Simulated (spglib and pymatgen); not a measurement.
Space group C2/m (No. 12); a = 12.6035 Å, b = 3.6561 Å, c = 6.3634 Å, α = γ = 90.00°, β = 118.88°

| atom | site | symmetry | x | y | z |
|---|---|---|---|---|---|
| Cr | 4i | m | 0.2604 | 0.0000 | 0.2815 |
| Co | 2a | 2/m | 0.0000 | 0.0000 | 0.0000 |
| Se | 4i | m | 0.3716 | 0.0000 | 0.0277 |
| Se | 4i | m | 0.1150 | 0.0000 | 0.4430 |

### Question
List the spots of the zero-order Laue zone for the beam along [1 -1 0].

### Answer
one of each Friedel pair, out to 0.73 1/Å (kinematic intensities, thin crystal, no double diffraction; above 0.5 % of the strongest):

| hkl | g (1/Å) | d (Å) | I (%) |
|---|---|---|---|
| 001 | 0.179 | 5.572 | 4.5 |
| 110 | 0.288 | 3.471 | 5.6 |
| 1 1 -1 | 0.315 | 3.170 | 1.2 |
| 002 | 0.359 | 2.786 | 42 |
| 111 | 0.362 | 2.764 | 100 |
| 112 | 0.493 | 2.028 | 11 |
| 003 | 0.538 | 1.857 | 18 |
| 1 1 -3 | 0.571 | 1.752 | 0.9 |
| 220 | 0.576 | 1.735 | 1.0 |
| 2 2 -1 | 0.577 | 1.733 | 2.4 |
| 221 | 0.629 | 1.590 | 1.1 |
| 2 2 -2 | 0.631 | 1.585 | 0.8 |
| 113 | 0.648 | 1.543 | 4.6 |
| 004 | 0.718 | 1.393 | 22 |
| 222 | 0.724 | 1.382 | 29 |
| 2 2 -3 | 0.726 | 1.377 | 0.7 |

Coordinates from mp-1078160 of the Materials Project (computed, not measured). By spglib and pymatgen, symprec 0.01 Å.
